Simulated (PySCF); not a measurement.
Gas-phase reaction: 2 BF2 + 2 HF = 2 BHF2 + F2

Computed with PySCF (xtb for GFN2) and rigid-rotor harmonic-oscillator thermochemistry at 1 bar. The comparison is the NASA 1993 polynomial table, which mixes measured and estimated data. After a fit of one offset per element over all species, the range-separated, M06-2X, PBE0/def2-QZVP and CCSD(T)/def2-TZVPP enthalpies, where run, lie to one side of the table for BF2 (+92 kJ/mol): a fault of the table's entry, another state or a shared error of the levels is possible; this was not checked at source. † marks an energy on the PBE0/def2-TZVP geometry and frequencies; other levels use their own. CCSD(T) freezes the core. 6-31G* has spherical d functions here. Open shells (unrestricted): BF2 (multiplicity 2); the rest are closed-shell singlets. GFN2 has no spin-polarisation term. B3LYP is the form with VWN-RPA correlation. For this reaction the table lies outside the span of B3LYP, CCSD(T), M06-2X, MP2, PBE0, r2SCAN, ωB97M-V, ωB97X-V in their largest bases here; which side is off was not settled. CCSD(T) isn't extrapolated to the basis-set limit; its ΔH°(298 K) is 29.5 kJ in def2-SVP and 67.8 kJ in def2-TZVPP. The harmonic model lacks anharmonicity and excited electronic states, which grow with temperature; levels with a mode under 35 cm⁻¹ are left out. The table's entry may be an old estimate for BF2, BHF2 (not checked at source).

ΔH° and ΔS° at 298 K: table 257 kJ, -151 J/K; B3LYP/6-31G* -60 kJ, -150 J/K; B3LYP/def2-TZVP† 56 kJ, -149 J/K; CCSD(T)/def2-SVP† 29 kJ, -149 J/K; GFN2-xTB -241 kJ, -148 J/K.

Problem. With the heat capacities included, give log10 K at 600, 1000, 1400, 2000, 2500 K for each.

Solution. 
```
T (K)  table  B3LYP/6-31G*  B3LYP/def2-TZVP†  CCSD(T)/def2-SVP†  GFN2-xTB
-----  -----  ------------  ----------------  -----------------  --------
600    -30.5          -2.8             -12.9              -10.5      13.1
1000   -21.6          -5.0             -11.0               -9.6       4.7
1400   -17.8          -5.9             -10.2               -9.2       1.1
2000   -14.9          -6.5              -9.5               -8.8      -1.4
2500   -13.5          -6.7              -9.1               -8.5      -2.6
```
Ten kJ in ΔG° is worth 0.87 decades in K at 600 K and 0.21 at 2500 K. Holding ΔH° and ΔS° at their 298 K values would give -13.3 (table), -6.6 (B3LYP/6-31G*), -9.0 (B3LYP/def2-TZVP†) at 2500 K.
